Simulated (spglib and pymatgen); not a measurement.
## ErMg$_{3}$: one structure

```
ErMg3
1.0
    0.00000     3.62547     3.62547
    3.62547     0.00000     3.62547
    3.62547     3.62547     0.00000
Er Mg
1 3
Direct
  0.00000   0.00000   0.00000
  0.25000   0.25000   0.25000
  0.75000   0.75000   0.75000
  0.50000   0.50000   0.50000
```

Q: Give the reciprocal lattice vectors (with 2π) and the volume of the Brillouin zone.

A: rows in 1/Å:
```
-0.8665   0.8665   0.8665
 0.8665  -0.8665   0.8665
 0.8665   0.8665  -0.8665
```

Zone volume 2.603 Å⁻³.

Q: Reduce the Γ-centred 12×12×12 Monkhorst–Pack mesh by symmetry and time reversal: how many points are left?

A: 72 of 1728.

Coordinates from mp-862681 of the Materials Project (computed, not measured). (spglib and pymatgen; tolerance 0.01 Å.)
